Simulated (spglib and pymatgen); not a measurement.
# La2Zn5Sn in Cmcm

```cif
data_La8Sn4Zn20
_chemical_formula_sum 'La8 Zn20 Sn4'
_space_group_name_H-M_alt 'Cmcm'
_space_group_IT_number 63
_space_group_name_Hall '-C 2c 2'
_cell_length_a 4.54049
_cell_length_b 16.72159
_cell_length_c 9.10675
_cell_angle_alpha 90.000
_cell_angle_beta 90.000
_cell_angle_gamma 90.000
loop_
_space_group_symop_operation_xyz
  'x, y, z'
  '-x, -y, -z'
  '-x, -y, z+1/2'
  'x, y, -z+1/2'
  'x, -y, -z'
  '-x, y, z'
  '-x, y, -z+1/2'
  'x, -y, z+1/2'
  'x+1/2, y+1/2, z'
  '-x+1/2, -y+1/2, -z'
  '-x+1/2, -y+1/2, z+1/2'
  'x+1/2, y+1/2, -z+1/2'
  'x+1/2, -y+1/2, -z'
  '-x+1/2, y+1/2, z'
  '-x+1/2, y+1/2, -z+1/2'
  'x+1/2, -y+1/2, z+1/2'
loop_
_atom_site_label
_atom_site_type_symbol
_atom_site_symmetry_multiplicity
_atom_site_Wyckoff_symbol
_atom_site_fract_x
_atom_site_fract_y
_atom_site_fract_z
_atom_site_occupancy
La1 La 4 c 0.00000 0.20771 0.25000 1
La2 La 4 a 0.00000 0.00000 0.00000 1
Zn1 Zn 8 f 0.00000 0.18486 0.60977 1
Zn2 Zn 8 f 0.00000 0.65661 0.01318 1
Zn3 Zn 4 c 0.00000 0.39677 0.25000 1
Sn1 Sn 4 c 0.00000 0.55692 0.25000 1
```

### Question
What layers does a cut along (100) meet, and what is the surface unit cell?

### Answer
Surface mesh 9.107 Å × 16.722 Å, angle 90.0°, area 152.28 Å². The stacking repeats (up to a lateral shift) every 2.270 Å. Layers (atoms within 0.1 Å grouped), per mesh:

| layer | height (Å) | atoms | gap to next (Å) |
|---|---|---|---|
| 1 | 0.00 | La4 Sn2 Zn10 | 2.27 |

The structure is the DFT-relaxed one (GGA, GGA+U or r2SCAN) of Materials Project entry mp-1205365. Analysis: spglib and pymatgen, 0.01 Å.
